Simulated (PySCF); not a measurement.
Si(Cl)2(Br)(Me) (CH3BrCl2Si), SMILES C[Si](Cl)(Cl)Br.

Coordinates come from a TPSSh-D3(BJ)/def2-SVP optimisation.

Method: ωB97X/def2-TZVP (PySCF).

Isolated molecule, no solvent.

Computed frontier levels, gap, dipole moment and polarisability:
highest occupied level: -11.10 eV
lowest empty level: 1.78 eV
orbital gap: 12.88 eV
dipole moment: 2.00 D
quadrupole, principal values (traceless, Buckingham form, about the centre of nuclear charge): -2.64, -2.30, 4.94 D·Å
mean static polarisability: 76.7 bohr³ (11.37 Å³)
polarisability, principal values: 71.1, 75.9, 83.1 bohr³
